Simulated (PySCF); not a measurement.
Input for PySCF: R-M06-2X/def2-TZVPP on C3H4O (SMILES C=CC=O), a point of a torsion scan.

```python
from pyscf import gto, dft

mol = gto.M(
    atom='''
    C     1.19460755    0.06107387   -0.07268407
    C     0.03081910   -0.42565887    0.34015427
    C    -1.24647653    0.16124321   -0.07462394
    O    -2.30928274   -0.40059418   -0.02908405
    H     1.24621516    0.94840564   -0.68389987
    H     2.13302142   -0.40262706    0.18001947
    H    -0.03205307   -1.33015478    0.92934743
    H    -1.15509951    1.18398370   -0.49287357
    ''',
    basis='def2-tzvpp',
    charge=0, spin=0, verbose=4, max_memory=1800)
mf = dft.RKS(mol, xc='m062x').density_fit(auxbasis='def2-universal-jkfit')
mf.grids.level = 4
mf.conv_tol = 1e-9
mf.max_cycle = 150
mf.kernel()
mf.dip_moment()
```

The log:

```
PySCF version 2.14.0

[INPUT] verbose = 4
[INPUT] num. atoms = 8
[INPUT] num. electrons = 30
[INPUT] charge = 0
[INPUT] spin (= nelec alpha-beta = 2S) = 0
[INPUT] symmetry False subgroup None
[INPUT] Mole.unit = angstrom
[INPUT] Symbol           X                Y                Z      unit          X                Y                Z       unit  Magmom
[INPUT]  1 C      1.194607550000   0.061073870000  -0.072684070000 AA    2.257481095838   0.115412887667  -0.137352985919 Bohr   0.0
[INPUT]  2 C      0.030819100000  -0.425658870000   0.340154270000 AA    0.058239658406  -0.804378686792   0.642798410401 Bohr   0.0
[INPUT]  3 C     -1.246476530000   0.161243210000  -0.074623940000 AA   -2.355499262398   0.304705506346  -0.141018808936 Bohr   0.0
[INPUT]  4 O     -2.309282740000  -0.400594180000  -0.029084050000 AA   -4.363911922785  -0.757013287295  -0.054960889093 Bohr   0.0
[INPUT]  5 H      1.246215160000   0.948405640000  -0.683899870000 AA    2.355005344681   1.792226914593  -1.292383450926 Bohr   0.0
[INPUT]  6 H      2.133021420000  -0.402627060000   0.180019470000 AA    4.030826301631  -0.760854873739   0.340187495389 Bohr   0.0
[INPUT]  7 H     -0.032053070000  -1.330154780000   0.929347430000 AA   -0.060571523752  -2.513628237481   1.756212117268 Bohr   0.0
[INPUT]  8 H     -1.155099510000   1.183983700000  -0.492873570000 AA   -2.182821720519   2.237404928949  -0.931396061337 Bohr   0.0

nuclear repulsion = 103.586635998454
number of shells = 68
number of NR pGTOs = 248
number of NR cGTOs = 180
basis = def2-tzvpp
ecp = {}


******** <class 'pyscf.df.df_jk.DFRKS'> ********
method = DFRKS
initial guess = minao
damping factor = 0
level_shift factor = 0
DIIS = <class 'pyscf.scf.diis.CDIIS'>
diis_start_cycle = 1
diis_space = 8
diis_damp = 0
SCF conv_tol = 1e-09
SCF conv_tol_grad = None
SCF max_cycles = 150
direct_scf = False
XC library pyscf.dft.libxc version 7.1.2
    S. Lehtola, C. Steigemann, M. J. T. Oliveira, and M. A. L. Marques,  SoftwareX 7, 1–5 (2018)
XC functionals = m062x
    Y. Zhao and D. G. Truhlar,  Theor. Chem. Acc. 120, 215 (2008)
    Y. Zhao and D. G. Truhlar,  Theor. Chem. Acc. 120, 215 (2008)
radial grids:
    Treutler-Ahlrichs [JCP 102, 346 (1995); DOI:10.1063/1.469408] (M4) radial grids

becke partition: Becke, JCP 88, 2547 (1988); DOI:10.1063/1.454033
pruning grids: <function nwchem_prune>
grids dens level: 4
symmetrized grids: False
atomic radii adjust function: <function treutler_atomic_radii_adjust>
small_rho_cutoff = 0
Set gradient conv threshold to 3.16228e-05
Initial guess from minao.
tot grids = 176920
******** <class 'pyscf.df.df.DF'> ********
auxbasis = def2-universal-jkfit
init E= -192.454859562672
  HOMO = -0.325099610037796  LUMO = -0.11669828705401  gap/eV = 5.67089
cycle= 1 E= -191.788840018889  delta_E= 0.666  |g|= 0.724  |ddm|= 2.11
  HOMO = -0.194984146189569  LUMO = -0.0250321120813162  gap/eV = 4.62463
cycle= 2 E= -191.612271508783  delta_E= 0.177  |g|= 1.25  |ddm|= 1.91
  HOMO = -0.330248400373403  LUMO = -0.0346482791308205  gap/eV = 8.04369
cycle= 3 E= -191.900582667746  delta_E= -0.288  |g|= 0.0582  |ddm|= 1.39
  HOMO = -0.337363015082769  LUMO = -0.0380306651239088  gap/eV = 8.14525
cycle= 4 E= -191.901357015768  delta_E= -0.000774  |g|= 0.0377  |ddm|= 0.0781
  HOMO = -0.339330982348326  LUMO = -0.0330417379656076  gap/eV = 8.33455
cycle= 5 E= -191.901704917225  delta_E= -0.000348  |g|= 0.00824  |ddm|= 0.0411
  HOMO = -0.33968562180921  LUMO = -0.0326773087073384  gap/eV = 8.35412
cycle= 6 E= -191.901724448922  delta_E= -1.95e-05  |g|= 0.00267  |ddm|= 0.0161
  HOMO = -0.340361971260638  LUMO = -0.0329161293431888  gap/eV = 8.36603
cycle= 7 E= -191.901726515411  delta_E= -2.07e-06  |g|= 0.000886  |ddm|= 0.0074
  HOMO = -0.340327607577084  LUMO = -0.0327836372862045  gap/eV = 8.36870
cycle= 8 E= -191.901726722673  delta_E= -2.07e-07  |g|= 0.000133  |ddm|= 0.00158
  HOMO = -0.340356754110484  LUMO = -0.0327942406662416  gap/eV = 8.36920
cycle= 9 E= -191.901726728283  delta_E= -5.61e-09  |g|= 4.29e-05  |ddm|= 0.000344
  HOMO = -0.340363232953599  LUMO = -0.0327930468907418  gap/eV = 8.36941
cycle= 10 E= -191.901726728746  delta_E= -4.63e-10  |g|= 2e-05  |ddm|= 7.42e-05
  HOMO = -0.340360527782266  LUMO = -0.0327923203868963  gap/eV = 8.36936
Extra cycle  E= -191.901726728736  delta_E= 9.66e-12  |g|= 2.66e-05  |ddm|= 3.01e-05
converged SCF energy = -191.901726728736
Dipole moment(X, Y, Z, Debye):  3.13537,  0.91099, -0.03932
```

The calculation finished and met its thresholds.

Cost: very roughly 30 core-seconds.
